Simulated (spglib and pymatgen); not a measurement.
## TiW in Cmmm

```cif
data_Ti2W2
_chemical_formula_sum 'Ti2 W2'
_space_group_name_H-M_alt 'Cmmm'
_space_group_IT_number 65
_space_group_name_Hall '-C 2 2'
_cell_length_a 3.18745
_cell_length_b 4.50927
_cell_length_c 4.46812
_cell_angle_alpha 90.000
_cell_angle_beta 90.000
_cell_angle_gamma 90.000
loop_
_atom_site_label
_atom_site_type_symbol
_atom_site_symmetry_multiplicity
_atom_site_Wyckoff_symbol
_atom_site_fract_x
_atom_site_fract_y
_atom_site_fract_z
_atom_site_occupancy
Ti1 Ti 2 a 0.00000 0.00000 0.00000 1
W1 W 2 c 0.00000 0.50000 0.50000 1
```

### Question
Decompose the zone-centre vibrations into irreducible representations and say which are IR or Raman active.

### Answer
Point group mmm, 2 atoms in the primitive cell, 6 modes. Γ = 2B1u + 2B2u + 2B3u. Acoustic: B1u + B2u + B3u. IR active: B1u + B2u + B3u. Raman active: none. Silent: none. (Labels as in phonopy's character tables, standard setting.)

Structure: Materials Project mp-1216621, relaxed with DFT. Worked out with spglib and pymatgen to 0.01 Å.
